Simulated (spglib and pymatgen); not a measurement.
Space group Ima2 (No. 46); a = 7.098 Å, b = 10.986 Å, c = 6.406 Å, α = 90.00°, β = 90.00°, γ = 90.00°

| atom | site | symmetry | x | y | z |
|---|---|---|---|---|---|
| Ti | 4b | m.. | 0.2500 | 0.2264 | 0.0149 |
| Ti | 4b | m.. | 0.2500 | 0.4988 | 0.1639 |
| Ti | 4b | m.. | 0.7500 | 0.1965 | 0.0500 |
| Fe | 4a | ..2 | 0.0000 | 0.0000 | 0.0012 |
| Fe | 8c | 1 | 0.5377 | 0.1232 | 0.3722 |
| Ge | 4b | m.. | 0.2500 | 0.0320 | 0.2543 |
| Ge | 8c | 1 | 0.0061 | 0.6673 | 0.2458 |

### Question
What layers does a cut along (100) meet, and what is the surface unit cell?

### Answer
Surface mesh 6.406 Å × 10.986 Å, angle 90.0°, area 70.38 Å². The stacking repeats (up to a lateral shift) every 3.549 Å. Layers (atoms within 0.1 Å grouped), per mesh:

| layer | height (Å) | atoms | gap to next (Å) |
|---|---|---|---|
| 1 | 0.00 | Fe2 | 0.27 |
| 2 | 0.27 | Ge4 Fe2 | 0.27 |
| 3 | 0.54 | Fe2 | 1.51 |
| 4 | 2.04 | Ge2 Ti6 | 1.51 |

The structure is the DFT-relaxed one (GGA, GGA+U or r2SCAN) of Materials Project entry mp-1208403. Worked out with spglib and pymatgen to 0.01 Å.
